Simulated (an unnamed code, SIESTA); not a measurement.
# One structure in several programs: PbO (P1, 8 atoms in the cell)

Self-consistent single point.

```
CELL_PARAMETERS angstrom
      5.79079     0.00000     0.00000
      0.00000     5.95512     0.00000
      0.00000     0.00000     5.45170
ATOMIC_POSITIONS crystal
  Pb 0.48740 0.26743 0.75707
  Pb 0.51923 0.71735 0.25782
  Pb 0.01842 0.27367 0.24349
  Pb 0.96935 0.72986 0.74024
  O  0.11507 0.37564 0.87730
  O  0.88907 0.61646 0.35699
  O  0.38629 0.39548 0.37111
  O  0.61516 0.62411 0.87410
```

Shared settings, as the unnamed code writes them: kpoints.mp_grid.grid = 5 5 5; scf.occupations.method = fermi_dirac; scf.occupations.width = 0.01 eV. Potentials and cutoffs stand in the table.

```
code                                                                                                                            model  pressure (GPa)  largest force (eV/Å)  gap on the mesh (eV)       cutoff
------  -----------------------------------------------------------------------------------------------------------------------------  --------------  --------------------  --------------------  -----------
SIESTA  GGA PBEsol, numerical atomic orbitals DZP, PseudoDojo PBEsol standard norm-conserving potentials (rewritten from UPF to PSML)           -3.38                 1.374                 2.055  grid 300 Ry
unnamed                                                                                               PBEsol, PAW files made with PBE           -4.34                 1.594                 2.107      default
```

Size of the force on each atom (eV/Å): Sizes of forces hide their directions.

```tsv
code	Pb1	Pb2	Pb3	Pb4	O5	O6	O7	O8
SIESTA	1.300	0.761	0.887	0.868	1.115	0.224	1.374	0.721
unnamed code	1.594	0.507	0.929	1.021	0.856	0.332	1.076	0.675
```

Gaps are read on the mesh.

On the unnamed code's run: spin-orbit coupling is off.

The spread over the programs that give each value: pressure within 0.96 GPa; largest force within 0.220 eV/Å; gap on the mesh within 0.052 eV.

SIESTA uses small atom-centred bases, whose incompleteness enters pressures, forces and empty levels differently from a plane-wave cutoff. The unnamed code's pressure is given at a fixed set of plane waves, as the other plane-wave codes print theirs; with its correction for the finite basis it is -4.17 GPa.

On the base mesh (3 3 3) the same programs gave: the unnamed code pressure -4.34 GPa, gap on the mesh 2.214 eV; SIESTA pressure -3.38 GPa, gap on the mesh 2.149 eV.

The values differ from the base mesh's, so the mesh still matters here: the table compares the programs at equal settings.

The starting cell comes from a database of computed structures (which also holds hypothetical and non-ambient phases and stackings), without a prior relaxation at this level. Its atoms were displaced at random from the sites of space group no. 29.

Left out of this page: CP2K (unsound by tests on forces, stress, charge or solver warnings).

Keys are those of the unnamed code.
